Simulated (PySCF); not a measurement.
2,3-dichlorobuta-1,3-diene (C₄H₄Cl₂), SMILES C(C(=C)Cl)(=C)Cl.

Geometry optimised at B3LYP-D3(BJ)/def2-SVP. Other conformers were not sampled.

Computed with ωB97X/def2-TZVP (PySCF).

The molecule is in vacuum.

* **total energy**: -1075.22230 hartree
* **point group**: C2h
* **highest occupied level**: -9.54 eV
* **lowest empty level**: 0.46 eV
* **orbital gap**: 10.00 eV
* **dipole moment**: 0.00 D
* **quadrupole, principal values (traceless, Buckingham form, about the centre of nuclear charge)**: -5.15, -3.59, 8.74 D·Å
* **mean static polarisability**: 73.3 bohr³ (10.86 Å³)
* **polarisability, principal values**: 42.6, 79.5, 97.8 bohr³
